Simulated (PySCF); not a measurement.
Molecule: sum formula H₄SiO₃Br, charge 1, multiplicity 1. It need not be the lowest isomer of its formula. SMILES: O[Si](O)([OH2+])Br
Coordinates optimised at B3LYP-D3(BJ)/def2-TZVP (unnamed code):
```
Si
O 1 1.5980
H 2 0.9630 1 125.22
O 1 1.5980 2 118.50 3 -114.43
H 4 0.9630 1 125.22 2 114.43
O 1 1.8099 2 95.60 3 146.09
H 6 0.9733 1 119.51 2 132.11
H 6 0.9733 7 112.09 1 147.21
Br 1 2.1568 2 116.36 3 31.97
```
Charge +1, spin multiplicity 1.

Dispersion corrections to the total energy (kcal/mol) from the dftd3 and dftd4 libraries through PySCF: D3(BJ) without and D4 with the three-body term, each with the damping fitted for the functional named.

| functional | D3(BJ) | D4 |
|---|---|---|
| HSE06 | -3.40 | -3.81 |
| HF | -35.65 | -16.39 |
| B3LYP | -8.56 | -7.85 |
| BHLYP | (withheld) | -6.30 |
| B2PLYP | (withheld) | -3.35 |
| B2GP-PLYP | -4.15 | -2.03 |
| CAM-B3LYP | (withheld) | -4.16 |

Complete the blanks.


- BHLYP, D3(BJ): -7.09
- B2PLYP, D3(BJ): -4.22
- CAM-B3LYP, D3(BJ): -4.04
